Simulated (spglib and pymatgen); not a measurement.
NbPRh in Pnma

Space group Pnma (No. 62); a = 6.373 Å, b = 3.758 Å, c = 7.161 Å, α = β = γ = 90.00°

| atom | site | symmetry | x | y | z |
|---|---|---|---|---|---|
| Nb | 4c | .m. | 0.0304 | 0.2500 | 0.8338 |
| P | 4c | .m. | 0.2660 | 0.2500 | 0.1254 |
| Rh | 4c | .m. | 0.1477 | 0.2500 | 0.4385 |

Question: Describe the stacking of atomic layers parallel to (001) and the surface mesh of an ideal cut.

Answer: Surface mesh 3.758 Å × 6.373 Å, angle 90.0°, area 23.95 Å². The stacking repeats (up to a lateral shift) every 7.161 Å. Layers (atoms within 0.1 Å grouped), per mesh:

```csv
layer,height (Å),atoms,gap to next (Å)
1,0.00,Nb,0.29
2,0.29,P,0.46
3,0.75,Rh,0.88
4,1.63,Rh,0.46
5,2.09,P,0.29
6,2.38,Nb,1.20
7,3.58,Nb,0.29
8,3.87,P,0.46
9,4.33,Rh,0.88
10,5.21,Rh,0.46
11,5.67,P,0.29
12,5.96,Nb,1.20
```

Coordinates from mp-1101948 of the Materials Project (computed, not measured). Worked out with spglib and pymatgen to 0.01 Å.
